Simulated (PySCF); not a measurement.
Gas-phase reaction: Ge2H6 + 6 HCl = 2 GeHCl3 + 5 H2

Method: PySCF energies plus ideal-gas RRHO corrections (1 bar). † marks an energy on the PBE0/def2-TZVP geometry and frequencies; other levels use their own. MP2 and CCSD(T) freeze the core. 6-31G* has spherical d functions here. All species are closed-shell singlets. B3LYP is the form with VWN-RPA correlation. Ge: all electrons, no relativistic terms. MP2 isn't extrapolated to the basis-set limit; its ΔH°(298 K) is -307.7 kJ in def2-SVP and -346.6 kJ in def2-TZVPP. CCSD(T) isn't extrapolated to the basis-set limit; its ΔH°(298 K) is -267.6 kJ in def2-SVP and -299.2 kJ in def2-TZVPP. The harmonic model lacks anharmonicity and excited electronic states, which grow with temperature; levels with a mode under 35 cm⁻¹ are left out. Internal rotation in Ge2H6 is treated as a harmonic vibration of one conformer, which makes the entropy rough.

ΔH° and ΔS° at 298 K: B3LYP/6-31G* -362 kJ, -108 J/K; CCSD(T)/def2-SVP† -268 kJ, -109 J/K; CCSD(T)/def2-TZVPP† -299 kJ, -109 J/K; MP2/def2-SVP† -308 kJ, -109 J/K; PBE/def2-SVP -314 kJ, -105 J/K.

### Question
With the heat capacities included, give log10 K (1 bar) at 500, 600, 800, 1600, 1800 K from B3LYP/6-31G*, CCSD(T)/def2-SVP†, CCSD(T)/def2-TZVPP†, MP2/def2-SVP†, PBE/def2-SVP.

### Answer
```json
[
 {"T (K)": "500", "B3LYP/6-31G*": "32.4", "CCSD(T)/def2-SVP†": "22.5", "CCSD(T)/def2-TZVPP†": "25.8", "MP2/def2-SVP†": "26.7", "PBE/def2-SVP": "27.6"},
 {"T (K)": "600", "B3LYP/6-31G*": "26.3", "CCSD(T)/def2-SVP†": "18.1", "CCSD(T)/def2-TZVPP†": "20.8", "MP2/def2-SVP†": "21.5", "PBE/def2-SVP": "22.3"},
 {"T (K)": "800", "B3LYP/6-31G*": "18.8", "CCSD(T)/def2-SVP†": "12.6", "CCSD(T)/def2-TZVPP†": "14.6", "MP2/def2-SVP†": "15.2", "PBE/def2-SVP": "15.8"},
 {"T (K)": "1600", "B3LYP/6-31G*": "7.8", "CCSD(T)/def2-SVP†": "4.6", "CCSD(T)/def2-TZVPP†": "5.6", "MP2/def2-SVP†": "5.9", "PBE/def2-SVP": "6.3"},
 {"T (K)": "1800", "B3LYP/6-31G*": "6.5", "CCSD(T)/def2-SVP†": "3.7", "CCSD(T)/def2-TZVPP†": "4.6", "MP2/def2-SVP†": "4.9", "PBE/def2-SVP": "5.3"}
]
```
